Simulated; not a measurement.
NbSi2 in Fddd

```cif
data_Nb8Si16
_chemical_formula_sum 'Si16 Nb8'
_space_group_name_H-M_alt 'Fddd :1'
_space_group_IT_number 70
_space_group_name_Hall 'F 2 2 -1d'
_cell_length_a 4.81539
_cell_length_b 8.50028
_cell_length_c 8.68856
_cell_angle_alpha 90.000
_cell_angle_beta 90.000
_cell_angle_gamma 90.000
loop_
_atom_site_label
_atom_site_type_symbol
_atom_site_symmetry_multiplicity
_atom_site_Wyckoff_symbol
_atom_site_fract_x
_atom_site_fract_y
_atom_site_fract_z
_atom_site_occupancy
Si1 Si 16 f 0.00000 0.34730 0.00000 1
Nb1 Nb 8 a 0.00000 0.00000 0.00000 1
```

**Question.** Do the factor-group analysis of the Γ-point phonons.

**Answer.** Point group mmm, 6 atoms in the primitive cell, 18 modes. Γ = Ag + 3B1g + 2B2g + 3B3g + Au + 3B1u + 2B2u + 3B3u. Acoustic: B1u + B2u + B3u. IR active: 2B1u + B2u + 2B3u. Raman active: Ag + 3B1g + 2B2g + 3B3g. Silent: Au. (Labels as in phonopy's character tables, standard setting.)

The structure was relaxed: PBE, not spin-polarised, no dispersion term. This is a model phase: the elements were set into a structure type, and it need not exist. (spglib and pymatgen; tolerance 0.01 Å.)
